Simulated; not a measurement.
DFT, PBE, plane waves, the program's default PAW files: ZnO, atoms displaced (from the phase in space group 186, mp-2133), 4 atoms. Basis and mesh were picked for this test and aren't claimed converged.

```json
{
 "cell": "3.24, 3.24, 5.22 Å; 90, 90, 120°",
 "distance_to_the_nearest_atom": "1.88 to 1.96 Å",
 "task": "single point",
 "k mesh": "8×8×6",
 "hamiltonian.xc": "pbe",
 "kind_of_files": "paw",
 "scf.occupations.method": "fermi_dirac",
 "scf.occupations.width": "0.05 eV",
 "output.forces": "true",
 "binding of workers (--pin)": "off",
 "k-point pools (--kpoint-pools)": "1",
 "memory maximum (--max-ram)": "8GiB",
 "accuracy": "medium (default)",
 "basis.precision": "auto (default)",
 "basis.xc_grid": "2 (default)",
 "scf.eigensolver.kind": "auto (default)",
 "scf.mixing.algorithm": "auto (default)",
 "scf.mixing.preconditioner": "auto (default)",
 "scf.convergence.dr2_threshold": "1e-07 (default)",
 "scf.lower_state_search": "light (default)",
 "k-points after symmetry": "196",
 "bands_at_the_start": "22",
 "electrons": "36",
 "plane waves at Γ": "941",
 "cutoff (eV)": "420",
 "FFT grid": "24×24×36",
 "symmetry_operations": "1"
}
```

One run each. The counts of a restarted run leave out the earlier run.

All on 4 threads. Base settings, kept where nothing else is said: earlier_run = none (default) (scf.initial_density.chi_scale, scf.initial_density.normalization, checkpoint.read, checkpoint.density_extrapolation, kpoints.initial_grid not set). The settings tried:
- scf.initial_density.chi_scale = 0, scf.initial_density.normalization = cell
- checkpoint.read = first.ck, earlier_run = first_atom_moved_ang=0.1 orbitals_saved=false
- checkpoint.read = first.ck, earlier_run = first_atom_moved_ang=0 orbitals_saved=false scf.convergence.dr2_threshold=0.001
- checkpoint.read = first.ck, earlier_run = first_atom_moved_ang=0 orbitals_saved=false hamiltonian.xc=lda
- checkpoint.read = first.ck, earlier_run = first_atom_moved_ang=0.1 orbitals_saved=false, checkpoint.density_extrapolation = none
- checkpoint.read = first.ck, earlier_run = first_atom_moved_ang=0.03 orbitals_saved=true, checkpoint.density_extrapolation = none
- scf.initial_density.chi_scale = 0.1
- the base settings
- kpoints.initial_grid = auto
- checkpoint.read = first.ck, earlier_run = first_atom_moved_ang=0 orbitals_saved=false kpoints.mp_grid.grid=4×4×3
- checkpoint.read = first.ck, earlier_run = first_atom_moved_ang=0.03 orbitals_saved=false
- checkpoint.read = first.ck, earlier_run = first_atom_moved_ang=0.1 orbitals_saved=false, checkpoint.density_extrapolation = follow_atoms
- checkpoint.read = first.ck, earlier_run = first_atom_moved_ang=0.3 orbitals_saved=false
- checkpoint.read = first.ck, earlier_run = first_atom_moved_ang=0 orbitals_saved=true scf.convergence.dr2_threshold=0.001

Q: Predict which of these converge in the fewest SCF iterations (all cycles of the run, searches included).

A: Fewest SCF iterations (all cycles of the run, searches included): checkpoint.read = first.ck, earlier_run = first_atom_moved_ang=0 orbitals_saved=false scf.convergence.dr2_threshold=0.001 (2); checkpoint.read = first.ck, earlier_run = first_atom_moved_ang=0 orbitals_saved=true scf.convergence.dr2_threshold=0.001 (2). Most among those that reach the base run's result: kpoints.initial_grid = auto (13); checkpoint.read = first.ck, earlier_run = first_atom_moved_ang=0.1 orbitals_saved=false, checkpoint.density_extrapolation = none (11); scf.initial_density.chi_scale = 0, scf.initial_density.normalization = cell (11); checkpoint.read = first.ck, earlier_run = first_atom_moved_ang=0.03 orbitals_saved=true, checkpoint.density_extrapolation = none (10); scf.initial_density.chi_scale = 0.1 (10). All converged.

```json
[
 {"setting": "checkpoint.read = first.ck, earlier_run = first_atom_moved_ang=0 orbitals_saved=false scf.convergence.dr2_threshold=0.001", "SCF iterations (all cycles of the run, searches included)": "2", "applications of H to a band": "49721", "end": "converged"},
 {"setting": "checkpoint.read = first.ck, earlier_run = first_atom_moved_ang=0 orbitals_saved=true scf.convergence.dr2_threshold=0.001", "SCF iterations (all cycles of the run, searches included)": "2", "applications of H to a band": "34644", "end": "converged"},
 {"setting": "checkpoint.read = first.ck, earlier_run = first_atom_moved_ang=0.03 orbitals_saved=false", "SCF iterations (all cycles of the run, searches included)": "6", "applications of H to a band": "75467", "end": "converged"},
 {"setting": "checkpoint.read = first.ck, earlier_run = first_atom_moved_ang=0 orbitals_saved=false kpoints.mp_grid.grid=4×4×3", "SCF iterations (all cycles of the run, searches included)": "6", "applications of H to a band": "77201", "end": "converged"},
 {"setting": "the base settings", "SCF iterations (all cycles of the run, searches included)": "7", "applications of H to a band": "76888", "end": "converged"},
 {"setting": "checkpoint.read = first.ck, earlier_run = first_atom_moved_ang=0.1 orbitals_saved=false", "SCF iterations (all cycles of the run, searches included)": "8", "applications of H to a band": "87827", "end": "converged"},
 {"setting": "checkpoint.read = first.ck, earlier_run = first_atom_moved_ang=0.1 orbitals_saved=false, checkpoint.density_extrapolation = follow_atoms", "SCF iterations (all cycles of the run, searches included)": "8", "applications of H to a band": "87827", "end": "converged"},
 {"setting": "checkpoint.read = first.ck, earlier_run = first_atom_moved_ang=0 orbitals_saved=false hamiltonian.xc=lda", "SCF iterations (all cycles of the run, searches included)": "8", "applications of H to a band": "85367", "end": "converged"},
 {"setting": "checkpoint.read = first.ck, earlier_run = first_atom_moved_ang=0.3 orbitals_saved=false", "SCF iterations (all cycles of the run, searches included)": "9", "applications of H to a band": "98758", "end": "converged"},
 {"setting": "scf.initial_density.chi_scale = 0.1", "SCF iterations (all cycles of the run, searches included)": "10", "applications of H to a band": "102487", "end": "converged"},
 {"setting": "checkpoint.read = first.ck, earlier_run = first_atom_moved_ang=0.03 orbitals_saved=true, checkpoint.density_extrapolation = none", "SCF iterations (all cycles of the run, searches included)": "10", "applications of H to a band": "103906", "end": "converged"},
 {"setting": "scf.initial_density.chi_scale = 0, scf.initial_density.normalization = cell", "SCF iterations (all cycles of the run, searches included)": "11", "applications of H to a band": "119289", "end": "converged"},
 {"setting": "checkpoint.read = first.ck, earlier_run = first_atom_moved_ang=0.1 orbitals_saved=false, checkpoint.density_extrapolation = none", "SCF iterations (all cycles of the run, searches included)": "11", "applications of H to a band": "110814", "end": "converged"},
 {"setting": "kpoints.initial_grid = auto", "SCF iterations (all cycles of the run, searches included)": "13", "applications of H to a band": "86568", "end": "converged"}
]
```

Keys are those of the program.
